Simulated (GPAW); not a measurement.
# Work function of 1T-MgBrI monolayer at several levels, part 2 of 2

Wanted: work functions and dipole of 1T-MgBrI monolayer, with the cost of each level. Where a layer proves gapped, the work function hangs on where the smearing puts the Fermi level, and the band edges take its place.

GPAW 26.7.0; GPAW, PAW setups; layer in a repeated cell with vacuum, relaxation of atoms and in-plane cell (the session's first sound run).

So far, upper work function (eV): step 3 (the slab's potential, PBE, GPAW) 4.35; step 4 (GPAW, PAW setups) 4.41.

## (5) Self-consistent run: xc = "vdW-DF2"

Level of this step: GPAW, PAW setups; slab in vacuum (GPAW).

The same geometry under vdW-DF2, to see how far the functional moves the levels against the vacuum (the van der Waals functionals take revPBE setups).

run.py

```python
import json
import numpy as np
from ase import Atoms
from gpaw import GPAW, PW

slab = Atoms(
    ['I', 'Mg', 'Br'],
    positions=[
        [2.02805, 1.17090, 8.00000],
        [-0.00000, -0.00000, 9.72909],
        [0.00000, 2.34180, 11.17007]],
    cell=[[4.05611, -0.0, 0.0], [-2.02805, 3.51269, 0.0], [0.0, 0.0, 19.1701]],
    pbc=[True, True, False])

slab.calc = GPAW(mode=PW(400), xc='vdW-DF2', kpts={'size': (9, 9, 1), 'gamma': True},
                 occupations={'name': 'fermi-dirac', 'width': 0.05}, nbands='200%',
                 convergence={'density': 1e-05}, maxiter=200,
                 poissonsolver={'dipolelayer': 'xy'},
                 symmetry={'tolerance': 1e-3}, txt='slab.txt')
result = {}
energy = slab.get_potential_energy()
fermi = slab.calc.get_fermi_level()
v = slab.calc.get_electrostatic_potential().mean((0, 1)) - fermi
n = slab.calc.get_pseudo_density().mean((0, 1))
L = slab.cell[2, 2]
z = np.arange(len(v)) * L / len(v)
low, high = slab.positions[:, 2].min(), slab.positions[:, 2].max()
below, above = np.interp([low - 5.8, high + 5.8], z, v)
slopes = [np.interp(x, z, np.gradient(v, z)) for x in (low - 5.8, high + 5.8)]
eps = np.array([[slab.calc.get_eigenvalues(k, s) for k in range(len(slab.calc.get_ibz_k_points()))]
                for s in range(slab.calc.get_number_of_spins())]) - fermi
top, bottom = eps[eps < 0].max(), eps[eps > 0].min()
dipole = slab.get_dipole_moment()[2]
print(f'energy {energy:.4f} eV, Fermi level {fermi:.4f} eV, dipole {dipole:.5f} e A')
print(f'potential 5.8 A off the faces, from the Fermi level: lower {below:.4f} eV, upper {above:.4f} eV')
print(f'slope of the potential there: lower {slopes[0]:.5f}, upper {slopes[1]:.5f} eV/A')
print(f'nearest levels on the mesh: {top:.4f} and {bottom:.4f} eV')
print('magnetic moment', round(slab.get_magnetic_moment(), 3))
result.update(energy=energy, fermi=fermi, dipole=dipole, below=below, above=above, slopes=slopes, edges=[top, bottom],
              z=z.tolist(), v=v.tolist(), n=n.tolist(), positions=slab.positions.tolist(),
              forces=slab.get_forces(apply_constraint=False).tolist(), moments=slab.get_magnetic_moments().tolist())
json.dump(result, open('result.json', 'w'))
```

Command:

```bash
$ OMP_NUM_THREADS=1 OPENBLAS_NUM_THREADS=1 python run.py
```

Output:

```text
energy -201.9308 eV, Fermi level -1.5070 eV, dipole -0.00223 e A
potential 5.8 A off the faces, from the Fermi level: lower 4.4663 eV, upper 4.4956 eV
slope of the potential there: lower -0.00004, upper 0.00002 eV/A
nearest levels on the mesh: -2.1066 and 1.1642 eV
magnetic moment 0.0
```

Wall time 26 s (1 thread of Intel Xeon 6975P-C (Granite Rapids), shared host); peak memory 0.4 GiB.

Numbers from this step:

```yaml
dipole_along_the_normal: -0.002228 e·Å
levels_nearest_the_fermi_level_on_the_mesh: -2.107, 1.164 eV from the Fermi level
upper_work_function: 4.496 eV
lower_work_function: 4.466 eV
upper_ionisation_energy: 6.602 eV
```

The highest filled level lies 2.11 eV under the Fermi level, so the ionisation energy from the upper face is 4.496 + 2.11 = 6.602 eV, against 6.329 eV in the base run.

## (6) Self-consistent run: xc = "LDA"

The same geometry under LDA, to see how far the functional moves the levels against the vacuum.

run.py, as its differences from that of step 5:

```diff
@@ -14,3 +14,3 @@
 
-slab.calc = GPAW(mode=PW(400), xc='vdW-DF2', kpts={'size': (9, 9, 1), 'gamma': True},
+slab.calc = GPAW(mode=PW(400), xc='LDA', kpts={'size': (9, 9, 1), 'gamma': True},
                  occupations={'name': 'fermi-dirac', 'width': 0.05}, nbands='200%',
```

Output:

```text
energy -9.6500 eV, Fermi level -1.7270 eV, dipole -0.00363 e A
potential 5.8 A off the faces, from the Fermi level: lower 4.5673 eV, upper 4.6144 eV
slope of the potential there: lower -0.00002, upper 0.00002 eV/A
nearest levels on the mesh: -1.9152 and 1.4123 eV
magnetic moment 0.0
```

Elapsed: 14 s, on 1 thread; peak memory 0.21 GiB.

This step gave:

| Property | Result |
| --- | --- |
| dipole along the normal | -0.003632 e·Å |
| levels nearest the Fermi level on the mesh | -1.915, 1.412 eV from the Fermi level |
| upper work function | 4.614 eV |
| lower work function | 4.567 eV |
| upper ionisation energy | 6.530 eV |

The highest filled level lies 1.92 eV under the Fermi level, so the ionisation energy from the upper face is 4.614 + 1.92 = 6.530 eV, against 6.329 eV in the base run.

## (7) Self-consistent run: xc = "RPBE"

The same geometry under RPBE, to see how far the functional moves the levels against the vacuum.

run.py, as its differences from that of step 6:

```diff
@@ -14,3 +14,3 @@
 
-slab.calc = GPAW(mode=PW(400), xc='LDA', kpts={'size': (9, 9, 1), 'gamma': True},
+slab.calc = GPAW(mode=PW(400), xc='RPBE', kpts={'size': (9, 9, 1), 'gamma': True},
                  occupations={'name': 'fermi-dirac', 'width': 0.05}, nbands='200%',
```

Output:

```text
energy -7.8577 eV, Fermi level -1.3340 eV, dipole -0.00495 e A
potential 5.8 A off the faces, from the Fermi level: lower 4.1832 eV, upper 4.2471 eV
slope of the potential there: lower -0.00002, upper 0.00002 eV/A
nearest levels on the mesh: -2.0195 and 1.6978 eV
magnetic moment 0.0
```

Wall time 16 s (1 thread); peak memory 0.22 GiB.

This step gave:

```yaml
dipole_along_the_normal: -0.004949 e·Å
levels_nearest_the_fermi_level_on_the_mesh: -2.019, 1.698 eV from the Fermi level
upper_work_function: 4.247 eV
lower_work_function: 4.183 eV
upper_ionisation_energy: 6.267 eV
```

The electrostatic potential energy of an electron (without an applied field's), less the Fermi level, planar mean by z:

z (Å), electrostatic potential energy of an electron (without an applied field's), less the Fermi level, planar mean (eV) and a bar from the least value:
```
      0.0        4.2 ##############################
      0.5        4.2 ##############################
      1.0        4.2 ##############################
      1.5        4.2 ##############################
      2.0        4.2 ##############################
      2.5        4.2 ##############################
      3.0        4.2 ##############################
      3.5        4.2 ##############################
      4.0        4.2 ##############################
      4.5        4.2 ##############################
      5.0        4.2 ##############################
      5.5        4.1 ##############################
      6.0        4.0 ##############################
      6.5        3.5 #############################
      7.0        1.3 ##########################
      7.5       -6.6 ##############
      8.0      -16.2 
      8.5       -7.8 ############
      9.0       -2.6 ####################
      9.5       -5.2 ################
     10.0       -5.1 ################
     10.5       -4.2 ##################
     11.0      -10.7 ########
     11.5       -6.9 ##############
     12.0        1.3 ##########################
     12.5        3.6 #############################
     13.0        4.1 ##############################
     13.5        4.2 ##############################
     14.0        4.2 ##############################
     14.5        4.2 ##############################
     15.0        4.2 ##############################
     15.5        4.2 ##############################
     16.0        4.2 ##############################
     16.5        4.2 ##############################
     17.0        4.2 ##############################
     17.5        4.2 ##############################
     18.0        4.2 ##############################
     18.5        4.2 ##############################
     19.0        4.2 ##############################
```

The highest filled level lies 2.02 eV under the Fermi level, so the ionisation energy from the upper face is 4.247 + 2.02 = 6.267 eV, against 6.329 eV in the base run.

## (8) Self-consistent run: xc = "revPBE"

The same geometry under revPBE, to see how far the functional moves the levels against the vacuum.

run.py, as its differences from that of step 7:

```diff
@@ -14,3 +14,3 @@
 
-slab.calc = GPAW(mode=PW(400), xc='RPBE', kpts={'size': (9, 9, 1), 'gamma': True},
+slab.calc = GPAW(mode=PW(400), xc='revPBE', kpts={'size': (9, 9, 1), 'gamma': True},
                  occupations={'name': 'fermi-dirac', 'width': 0.05}, nbands='200%',
```

Output:

```text
energy -7.9022 eV, Fermi level -1.3424 eV, dipole -0.00454 e A
potential 5.8 A off the faces, from the Fermi level: lower 4.1860 eV, upper 4.2446 eV
slope of the potential there: lower -0.00002, upper 0.00002 eV/A
nearest levels on the mesh: -2.0116 and 1.7011 eV
magnetic moment 0.0
```

It took 15 s on 1 thread; peak memory 0.22 GiB.

This step gave:

```yaml
dipole_along_the_normal: -0.004537 e·Å
levels_nearest_the_fermi_level_on_the_mesh: -2.012, 1.701 eV from the Fermi level
upper_work_function: 4.245 eV
lower_work_function: 4.186 eV
upper_ionisation_energy: 6.256 eV
```

The highest filled level lies 2.01 eV under the Fermi level, so the ionisation energy from the upper face is 4.245 + 2.01 = 6.256 eV, against 6.329 eV in the base run.

## (9) Real-space grid: mode = "fd"

A real-space grid is a second complete basis, so it checks the plane-wave result.

run.py, as its differences from that of step 8:

```diff
@@ -3,3 +3,3 @@
 from ase import Atoms
-from gpaw import GPAW, PW
+from gpaw import GPAW
 
@@ -14,3 +14,3 @@
 
-slab.calc = GPAW(mode=PW(400), xc='revPBE', kpts={'size': (9, 9, 1), 'gamma': True},
+slab.calc = GPAW(mode='fd', h=0.18, xc='PBE', kpts={'size': (9, 9, 1), 'gamma': True},
                  occupations={'name': 'fermi-dirac', 'width': 0.05}, nbands='200%',
```

Output:

```text
energy -8.5469 eV, Fermi level -4.2774 eV, dipole -0.00476 e A
potential 5.8 A off the faces, from the Fermi level: lower 4.2472 eV, upper 4.3076 eV
slope of the potential there: lower -0.00000, upper 0.00000 eV/A
nearest levels on the mesh: -2.0210 and 1.5414 eV
magnetic moment 0.0
```

The job ended after 62 s (1 thread; peak memory 0.52 GiB).

This step gave:

| Property | Result |
| --- | --- |
| dipole along the normal | -0.004758 e·Å |
| levels nearest the Fermi level on the mesh | -2.021, 1.541 eV from the Fermi level |
| upper work function | 4.308 eV |
| lower work function | 4.247 eV |
| upper ionisation energy | 6.329 eV |

The highest filled level lies 2.02 eV under the Fermi level, so the ionisation energy from the upper face is 4.308 + 2.02 = 6.329 eV, against 6.329 eV in the base run.

## (10) Atomic orbitals: mode = "lcao"

Atom-centred orbitals end a few angstrom from the surface, which tests how much the density's tail matters.

run.py, as its differences from that of step 9:

```diff
@@ -14,4 +14,4 @@
 
-slab.calc = GPAW(mode='fd', h=0.18, xc='PBE', kpts={'size': (9, 9, 1), 'gamma': True},
-                 occupations={'name': 'fermi-dirac', 'width': 0.05}, nbands='200%',
+slab.calc = GPAW(mode='lcao', basis='dzp', h=0.18, xc='PBE', kpts={'size': (9, 9, 1), 'gamma': True},
+                 occupations={'name': 'fermi-dirac', 'width': 0.05}, nbands='120%',
                  convergence={'density': 1e-05}, maxiter=200,
```

Output:

```text
energy -7.6911 eV, Fermi level -3.6975 eV, dipole -0.01605 e A
potential 5.8 A off the faces, from the Fermi level: lower 3.5956 eV, upper 3.7995 eV
slope of the potential there: lower 0.00000, upper 0.00000 eV/A
nearest levels on the mesh: -2.7231 and 0.9884 eV
magnetic moment 0.0
```

The job ended after 23 s (1 thread; peak memory 0.29 GiB).

This step gave:

| Item | Value |
| --- | --- |
| dipole along the normal | -0.01605 e·Å |
| levels nearest the Fermi level on the mesh | -2.723, 0.9884 eV from the Fermi level |
| upper work function | 3.799 eV |
| lower work function | 3.596 eV |
| upper ionisation energy | 6.523 eV |

Electrostatic potential energy of an electron (without an applied field's), less the Fermi level, planar mean against z:

```
z (Å)  electrostatic potential energy of an electron (without an applied field's), less the Fermi level, planar mean (eV)
  0.0                                                                                                                3.70
  0.5                                                                                                                3.60
  1.0                                                                                                                3.60
  1.5                                                                                                                3.60
  2.0                                                                                                                3.60
  2.5                                                                                                                3.60
  3.0                                                                                                                3.60
  3.5                                                                                                                3.60
  4.0                                                                                                                3.60
  4.5                                                                                                                3.60
  5.0                                                                                                                3.60
  5.5                                                                                                                3.59
  6.0                                                                                                                3.52
  6.5                                                                                                                3.07
  7.0                                                                                                               0.899
  7.5                                                                                                               -7.08
  8.0                                                                                                               -16.9
  8.5                                                                                                               -8.70
  9.0                                                                                                               -3.62
  9.5                                                                                                               -6.20
 10.0                                                                                                               -6.07
 10.5                                                                                                               -4.99
 11.0                                                                                                               -11.5
 11.5                                                                                                               -7.39
 12.0                                                                                                               0.909
 12.5                                                                                                                3.27
 13.0                                                                                                                3.72
 13.5                                                                                                                3.79
 14.0                                                                                                                3.80
 14.5                                                                                                                3.80
 15.0                                                                                                                3.80
 15.5                                                                                                                3.80
 16.0                                                                                                                3.80
 16.5                                                                                                                3.80
 17.0                                                                                                                3.80
 17.5                                                                                                                3.80
 18.0                                                                                                                3.80
 18.5                                                                                                                3.80
 19.0                                                                                                                3.80
```

The highest filled level lies 2.72 eV under the Fermi level, so the ionisation energy from the upper face is 3.799 + 2.72 = 6.523 eV, against 6.329 eV in the base run.

## (11) Cost and result by level

Times are for 1 thread of Intel Xeon 6975P-C (Granite Rapids), shared host. The runs compared:

```
no.         run  upper ionisation energy (eV)  time  memory (GiB)
  1          pw                         6.329  16 s          0.22
  2  optPBE vdW                         6.521  26 s           0.4
  3     vdW DF2                         6.602  26 s           0.4
  4         LDA                         6.530  14 s          0.21
  5        RPBE                         6.267  16 s          0.22
  6      revPBE                         6.256  15 s          0.22
  7          fd                         6.329  62 s          0.52
  8        lcao                         6.523  23 s          0.29
```

## (12) Side by side

Results and costs are gathered.

This step: comparison of work functions, dipole and cost (GPAW 26.7.0).

Ladder, by row:

```
      step  code  work function, upper (eV)  work function, lower (eV)  dipole (e Å)  wall time (s)  peak memory (GiB)  threads
        pw  GPAW                       4.35                      4.289     -0.004695           15.5               0.22        1
optPBE-vdW  GPAW                      4.413                      4.369     -0.003375          26.21                0.4        1
   vdW-DF2  GPAW                      4.496                      4.466     -0.002228          25.98                0.4        1
       LDA  GPAW                      4.614                      4.567     -0.003632          14.35               0.21        1
      RPBE  GPAW                      4.247                      4.183     -0.004949          15.65               0.22        1
    revPBE  GPAW                      4.245                      4.186     -0.004537           15.4               0.22        1
        fd  GPAW                      4.308                      4.247     -0.004758          61.52               0.52        1
      lcao  GPAW                      3.799                      3.596      -0.01605          23.26               0.29        1
```

## (13) What came out

- work function, upper and lower face (Fermi level placed in the gap by the smearing): 4.350 and 4.289 eV
- ionisation energy from the upper face (highest filled level on the mesh): 6.33 eV
- electron affinity from the upper face (lowest empty Kohn-Sham level on the mesh): 2.77 eV
- dipole along the normal: -0.00469 e Å

In words: With plane waves and PBE the ionisation energy from the upper face is 6.33 eV and the Kohn-Sham electron affinity 2.77 eV. The two faces differ by 0.061 eV, the step that the slab's dipole makes (e p/(ε0 A) gives 0.060 eV), so the dipole layer is needed. The levels nearest the Fermi level on the mesh lie 3.56 eV apart, so the slab is gapped there: the smearing puts the Fermi level inside the gap, and from either face the ionisation energy is the work function plus 2.0 eV. Both are Kohn-Sham levels on the mesh, and semilocal gaps are too small, so the affinity tends to come out too large and the ionisation energy too small. Work functions of a gapped slab move with the place of the Fermi level in the gap; over the runs without a planted fault the highest filled level on the mesh lies 6.26 (revPBE) to 6.60 eV (vdW-DF2) under the upper vacuum level. With elements this heavy, spin-orbit coupling can move band edges by tenths of an eV. The layer's cell and atoms come from the relaxation; spin-orbit coupling and temperature are left out.

[Logs are printed without paths, hosts, clocks, repeated set-up lines and the standing remarks that a program may print on its own settings, such as how far it seeks lower states.]

[Hosts, paths, dates, database ids (printed as entryN), source tags and the programs' standing remarks are cut or masked in the printed files.]
